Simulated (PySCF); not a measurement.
Gas-phase reaction: TaCl5 + NH3 → TaCl3NH + 2 Cl + 2 H

Method: PySCF energies (xtb for GFN2) plus ideal-gas RRHO corrections (1 bar). † marks an energy on the PBE0/def2-TZVP geometry and frequencies; other levels use their own. Open shells (unrestricted): Cl (multiplicity 2, electronic degeneracy 6), H (multiplicity 2); the rest are closed-shell singlets. GFN2 has no spin-polarisation term. Spin-orbit splitting is ignored; it lowers the true energy and changes the entropy of Cl. B3LYP is the form with VWN-RPA correlation. Ta: scalar-relativistic def2 core potential, no spin-orbit coupling. TaCl3NH: computed as isolated molecules; such fragments, hydroxides, amides, oligomers or adducts are transient or little studied in the gas. The harmonic model lacks anharmonicity and excited electronic states, which grow with temperature; levels with a mode under 35 cm⁻¹ are left out. Soft modes under 120 cm⁻¹ make the harmonic entropy rough for TaCl5, TaCl3NH.

ΔH° and ΔS° at 298 K: B3LYP/def2-TZVP† 965 kJ, 335 J/K; BLYP/def2-TZVP† 954 kJ, 335 J/K; GFN2-xTB 1182 kJ, 329 J/K; PBE/def2-SVP 990 kJ, 335 J/K; ωB97M-V/def2-TZVP† 1000 kJ, 335 J/K.

With the heat capacities included, give log10 K (1 bar) at 600, 1000, 1400, 1800, 2000 K from B3LYP/def2-TZVP†, BLYP/def2-TZVP†, GFN2-xTB, PBE/def2-SVP, ωB97M-V/def2-TZVP†.


```tsv
T (K)	B3LYP/def2-TZVP†	BLYP/def2-TZVP†	GFN2-xTB	PBE/def2-SVP	ωB97M-V/def2-TZVP†
600	-66.2	-65.3	-85.4	-68.4	-69.3
1000	-32.1	-31.6	-43.8	-33.5	-34.0
1400	-17.4	-17.0	-25.9	-18.4	-18.8
1800	-9.2	-8.9	-15.9	-10.0	-10.2
2000	-6.3	-6.1	-12.3	-7.0	-7.3
```
